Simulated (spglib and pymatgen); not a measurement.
FeAsS: one structure

An unreduced description of a crystal follows.

```
CELL_PARAMETERS angstrom
      0.00000     5.63889     0.00000
      2.10908     5.63889    -5.30815
     -3.58366     5.63889    -5.30815
ATOMIC_POSITIONS crystal
  As 0.01437 0.85639 0.53091
  As 0.27029 0.80637 0.82501
  As 0.53217 0.30637 0.82501
  As 0.27625 0.35639 0.53091
  Fe 0.56095 0.07199 0.39084
  Fe 0.57861 0.57199 0.39084
  Fe 0.98559 0.09077 0.96508
  Fe 0.96793 0.59077 0.96508
  S  0.82117 0.75113 0.33020
  S  0.08139 0.25113 0.33020
  S  0.72537 0.41163 0.02572
  S  0.46515 0.91163 0.02572
```

### Question
Determine the space group and list the independent atoms.

### Answer
Monoclinic, point group 2/m, Pearson symbol mP12; the primitive cell holds 12 atoms. Sites, in one of the equivalent choices of origin:

Space group P2₁/c (No. 14); a = 5.6927 Å, b = 5.6389 Å, c = 5.7118 Å, α = γ = 90.00°, β = 111.67°

```tsv
atom	site	symmetry	x	y	z
Fe	4e	1	0.2871	0.0088	0.2965
As	4e	1	0.8530	0.1309	0.1280
S	4e	1	0.3478	0.3699	0.1780
```

The structure is the DFT-relaxed one (GGA, GGA+U or r2SCAN) of Materials Project entry mp-561511. (spglib and pymatgen; tolerance 0.01 Å.)
